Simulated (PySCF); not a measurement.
Ga(Me)(OH)(OMe), C₂H₇GaO₂, SMILES [CH3][Ga]([O]C)[OH] (CAM-B3LYP/def2-SVP optimised geometry):

```
12

Ga     0.242     0.018     0.000
C      2.186     0.018     0.000
H      2.554     1.052     0.025
H      2.576    -0.474    -0.903
H      2.578    -0.519     0.876
O     -0.862    -1.383     0.001
H     -0.454    -2.255     0.003
O     -0.655     1.546     0.000
C     -2.050     1.680     0.002
H     -2.379     2.255     0.886
H     -2.384     2.236    -0.893
H     -2.578     0.710     0.014
```

Level of theory: CAM-B3LYP/def2-TZVP in PySCF 2.14.0.

Question: What are the frontier orbital energies and the dipole moment?

Answer: HOMO-2 -9.98 eV, HOMO-1 -9.38 eV, HOMO -9.01 eV, LUMO 0.72 eV, LUMO+1 0.94 eV; dipole moment 2.26 D.

On the same geometry PBE/def2-TZVP run with PySCF gives HOMO-2 -7.14 eV, HOMO-1 -6.39 eV, HOMO -6.03 eV, LUMO -0.99 eV, LUMO+1 -0.72 eV; dipole moment 2.12 D.

Meta-Löwdin charges at CAM-B3LYP/def2-TZVP: Ga1 0.94, C2 -0.57, H3 0.14, H4 0.13, H5 0.13, O6 -0.73, H7 0.34, O8 -0.59, C9 -0.10, H10 0.10, H11 0.10, H12 0.10.
